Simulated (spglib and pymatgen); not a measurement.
Space group Fd-3m, origin choice 1 (No. 227); a = 9.7405 Å, b = 9.7405 Å, c = 9.7405 Å, α = 90.00°, β = 90.00°, γ = 90.00°

```csv
atom,site,symmetry,x,y,z
In,16c,.-3m,0.1250,0.1250,0.1250
Ge,16d,.-3m,0.6250,0.6250,0.6250
O,8a,-43m,0.0000,0.0000,0.0000
O,48f,2.mm,0.0000,0.0000,0.2962
```

### Question
Treat the ions as point charges In +3, Ge +4, O -2: what are the Madelung potentials and the lattice sum per formula unit?

### Answer
Ewald energy -459.47 eV per In2Ge2O7 (-44332 kJ/mol). Potentials: In (16c) -32.17 V, Ge (16d) -47.27 V, O (8a) 24.21 V, O (48f) 24.95 V (zero of potential: the cell average). This is the point-charge term alone, without repulsion, polarisation or covalency.

The structure is the DFT-relaxed one (GGA, GGA+U or r2SCAN) of Materials Project entry mp-1190319. By spglib and pymatgen, symprec 0.01 Å.
